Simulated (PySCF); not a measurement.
Gas-phase reaction: 2 H₂SiO + 4 O + 5 H + C₂H₃ (vinyl) → 2 CH₃Si(OH)₃

Energies from PySCF, thermal terms from the rigid-rotor harmonic-oscillator model, ideal gas at 1 bar. † marks an energy on the PBE0/def2-TZVP geometry and frequencies; other levels use their own. 6-31G* has spherical d functions here. Open shells (unrestricted): O (multiplicity 3, electronic degeneracy 9), H (multiplicity 2), C₂H₃ (vinyl) (multiplicity 2); the rest are closed-shell singlets. Spin-orbit splitting is ignored; it lowers the true energy and changes the entropy of O. B3LYP is the form with VWN-RPA correlation. No R ln 2 is added for the mirror-image form of CH₃Si(OH)₃. H₂SiO, CH₃Si(OH)₃: computed as isolated molecules; such fragments, hydroxides, amides, oligomers or adducts are transient or little studied in the gas. The harmonic model lacks anharmonicity and excited electronic states, which grow with temperature; levels with a mode under 35 cm⁻¹ are left out. Internal rotation in CH₃Si(OH)₃ is treated as a harmonic vibration of one conformer, which makes the entropy rough.

```csv
level,"ΔE electronic, kJ","ΔH°(298 K), kJ","ΔS°(298 K), J/K","ΔG°(1400 K), kJ"
B3LYP/6-31G*,-4222,-4038,-1214,-2302
B3LYP/def2-TZVP†,-4332,-4146,-1219,-2403
BLYP/def2-TZVP†,-4281,-4095,-1219,-2352
PBE0/def2-SVP†,-4333,-4147,-1219,-2404
PBE0/def2-TZVP,-4373,-4187,-1219,-2444
r2SCAN/def2-TZVP†,-4419,-4233,-1219,-2489
ωB97X-V/def2-TZVP†,-4439,-4253,-1219,-2510
```
ΔH° is lowest at ωB97X-V/def2-TZVP† and highest at B3LYP/6-31G*. No reference value is set beside these.
